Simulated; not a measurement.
Reaction: C3H6O (SMILES CCC=O) → CH3 (SMILES [CH3], doublet) + C2H3O (SMILES [CH2]C=O, doublet) (the C-C bond breaks)
Each species at its own B3LYP-D3(BJ)/def2-TZVP minimum, one conformer.

Total energies in hartree. Open shells are spin-unrestricted; no spin-orbit coupling. Cores are frozen in correlated methods. No relativity. The UHF reference of C2H3O ([CH2]C=O, doublet) is spin-contaminated (<S^2> up to 0.18 over the pure value in the sets run).

| species | HF/cc-pVTZ | CCSD(T)/cc-pVTZ | HF/cc-pVQZ | CCSD(T)/cc-pVQZ | CCSD(T)/cc-pVDZ | CCSDT(Q)/cc-pVDZ |
|---|---|---|---|---|---|---|
| 1: C3H6O (SMILES CCC=O) | -192.02369 | -192.82682 | -192.03727 | -192.88522 | -192.62813 | -192.63054 |
| 2: CH3 (SMILES [CH3], doublet) | -39.57748 | -39.76098 | -39.58026 | -39.77245 | -39.71583 | -39.71634 |
| 3: C2H3O (SMILES [CH2]C=O, doublet) | -152.35765 | -152.92440 | -152.36872 | -152.97016 | -152.77223 | -152.77487 |

Q: Work out the bond dissociation energy (electronic) in kJ/mol: take Hartree-Fock from cc-pVQZ, extrapolate the CCSD(T) correlation energy as X^-3 (X = 3, 4), and add CCSDT(Q) - CCSD(T) in cc-pVDZ. 1 hartree = 2625.5 kJ/mol.

A: 
Species 1: correlation (64·(-0.84795) - 27·(-0.80313))/37 = -0.88066; step -0.00241; E1 = -192.03727 + (-0.88066) + (-0.00241) = -192.92034
Species 2: correlation (64·(-0.19219) - 27·(-0.18350))/37 = -0.19853; step -0.00051; E2 = -39.58026 + (-0.19853) + (-0.00051) = -39.77930
Species 3: correlation (64·(-0.60144) - 27·(-0.56675))/37 = -0.62675; step -0.00264; E3 = -152.36872 + (-0.62675) + (-0.00264) = -152.99811
-1·E1 +1·E2 +1·E3 = 0.14293 hartree = 375.3 kJ/mol.
